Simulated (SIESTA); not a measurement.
Variants of one calculation on RuN (P6_3/mmc, 4 atoms in the cell)

```
RuN
1.0
    2.99723     0.00000     0.00000
   -1.49862     2.59568     0.00000
    0.00000     0.00000     5.18532
Ru N
2 2
Direct
  0.00000   0.00000   0.00000
  0.00000   0.00000   0.50000
  0.66667   0.33333   0.75000
  0.33333   0.66667   0.25000
```

Base run A: GGA PBEsol, numerical atomic orbitals DZP, PseudoDojo PBEsol standard norm-conserving potentials (rewritten from UPF to PSML) (SIESTA), self-consistent single point.

Its settings: XC.functional = GGA; XC.authors = PBEsol; potentials = PseudoDojo PBEsol standard; PAO.BasisSize = DZP; PAO.EnergyShift = 0.01 Ry; MeshCutoff = 300 Ry; kgrid.MonkhorstPack = 10 10 5; OccupationFunction = FD; ElectronicTemperature = 1160.45 K; MaxSCFIterations = 150; SCF.Mixer.Method = Pulay; SCF.Mixer.Weight = 0.25; SCF.Mixer.History = 6; SCF.DM.Tolerance = 1.0E-05.

The starting cell comes from a database of computed structures (which also holds hypothetical and non-ambient phases and stackings), without a prior relaxation at this level. Spin polarisation is off. Values carry the incompleteness of an atom-centred basis. In the base run, with a pressure of about -9 GPa the cell is away from its equilibrium volume at this level.

ΔF is the free energy per atom less that of run A. A dash stands where there is no value to compare (another energy zero or no entropy term, no result, no spin, no clean gap, or a mesh too coarse for one). Total energies depend on the potentials, the functional and any Hubbard or dispersion term, so they are compared only between runs that share all of them.

Runs:
- B: pseudopotentials: PseudoDojo PBEsol standard → PseudoDojo PBEsol fully relativistic; Spin: default → spin-orbit; DM.InitSpin: default → [1 0.00 0.00 0.00, 2 0.00 0.00 0.00, 3 0.00 0.00 0.00, 4 0.00 0.00 0.00] [GGA PBEsol with spin-orbit coupling]
- C: kgrid.MonkhorstPack: 10 10 5 → 20 20 10
- D: lattice scaled by 0.985; MeshCutoff: 300 Ry → 180 Ry
- E: kgrid.MonkhorstPack: 10 10 5 → 10 10 5 shifted by 0.5 0.5 0.5
- F: OccupationFunction: FD → MP; OccupationMPOrder: default → 0
- G: MeshCutoff: 300 Ry → 240 Ry
- H: PAO.EnergyShift: 0.01 Ry → 0.05 Ry
- I: MaxSCFIterations: 150 → 300; SCF.Mixer.History: 6 → 10
- J: PAO.SplitNorm: default → 0.1
- K: TimeReversalSymmetryForKpoints: default → false

| run | ΔF (meV/atom) | pressure (GPa) | k-points |
|---|---|---|---|
| A | 0.00 | -8.71 | 260 |
| B | – | -8.82 | 500 |
| C | 3.6 | -8.57 | 2115 |
| D | -4.5 | 6.70 | 260 |
| E | 7.0 | -8.43 | 250 |
| F | 17.0 | -9.08 | 260 |
| G | -0.25 | -9.06 | 260 |
| H | 1719.5 | -33.83 | 260 |
| I | 0.00 | -8.71 | 260 |
| J | -3.6 | -7.50 | 260 |
| K | 0.00 | -8.71 | 500 |

Run J against A: The free energy goes down by 3.6 meV/atom and the pressure goes from -8.71 to -7.50 GPa.

Run B against A: The pressure goes from -8.71 to -8.82 GPa.
